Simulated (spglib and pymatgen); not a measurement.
## CuI: one structure

```
CELL_PARAMETERS angstrom
      2.12371     1.22613    13.93925
     -2.12371     1.22613    13.93925
      0.00000    -2.45225    13.93925
ATOMIC_POSITIONS crystal
  Cu 0.72980 0.72980 0.72980
  Cu 0.56247 0.56247 0.56247
  Cu 0.31303 0.31303 0.31303
  Cu 0.14613 0.14613 0.14613
  I  0.79180 0.79180 0.79180
  I  0.62487 0.62487 0.62487
  I  0.37517 0.37517 0.37517
  I  0.20823 0.20823 0.20823
```

Q: Compute the reciprocal basis b1, b2, b3 (a_i·b_j = 2π δ_ij).

A: rows in 1/Å:
```
 1.4793   0.8541   0.1503
-1.4793   0.8541   0.1503
 0.0000  -1.7081   0.1503
```

Zone volume 1.139 Å⁻³.

Q: How many irreducible k-points remain of a Γ-centred 10×10×10 mesh, with time reversal?

A: 116 of 1000.

Coordinates from mp-32750 of the Materials Project (computed, not measured). (spglib and pymatgen; tolerance 0.01 Å.)
